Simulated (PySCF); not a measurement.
C₄H₉FO. Atoms are numbered in the order given.

```xyz
15

C     -2.3482     0.2146     0.2959
C     -0.9872     0.4943    -0.3356
C      0.1298    -0.3341     0.2700
F     -0.1182    -1.6849     0.0504
C      1.5058    -0.0225    -0.3139
O      1.8919     1.3109    -0.0749
H     -2.6050    -0.8515     0.2008
H     -3.1422     0.8033    -0.1884
H     -2.3490     0.4668     1.3694
H     -1.0152     0.2832    -1.4188
H     -0.7030     1.5534    -0.2276
H      0.1560    -0.1851     1.3684
H      2.2340    -0.7539     0.0853
H      1.4677    -0.1594    -1.4064
H      2.0846     1.4063     0.8647
```
Charge 0, spin multiplicity 1.

Coordinates come from a ωB97X-D3(BJ)/def2-SVP optimisation. One conformer was computed; it need not be the lowest.

All values below come from TDDFT-B3LYP/def2-SVPD in PySCF.

Vertical excitations. Gas-phase values at a fixed geometry.

Computed UV-visible absorptions:
```csv
state,energy (eV),λ (nm),f,main pairs
S1,6.79,183,0.005,HOMO→LUMO 98 %
S2,7.81,159,0.002,HOMO→LUMO+1 90 %
S3,8.06,154,0.010,HOMO−1→LUMO 80 %
S4,8.08,153,0.022,HOMO→LUMO+2 83 %
S5,8.23,151,0.051,HOMO→LUMO+3 93 %
S6,8.52,146,0.003,"HOMO−2→LUMO 76 %, HOMO−3→LUMO 13 %"
S7,8.72,142,0.009,HOMO−1→LUMO+1 91 %
S8,8.88,140,0.003,"HOMO−3→LUMO 79 %, HOMO−2→LUMO 15 %"
S9,8.97,138,0.003,HOMO→LUMO+4 89 %
S10,9.09,136,0.036,"HOMO−4→LUMO 46 %, HOMO→LUMO+5 29 %, HOMO−1→LUMO+2 9 %"
T1,6.50,191,0,HOMO→LUMO 94 %
T2,7.66,162,0,HOMO→LUMO+1 78 %
T3,7.81,159,0,HOMO−1→LUMO 80 %
T4,8.01,155,0,"HOMO→LUMO+2 81 %, HOMO→LUMO+3 15 %"
```
Triplets are in the Tamm–Dancoff approximation, which puts them higher than full response would, so one can lie above its singlet here.
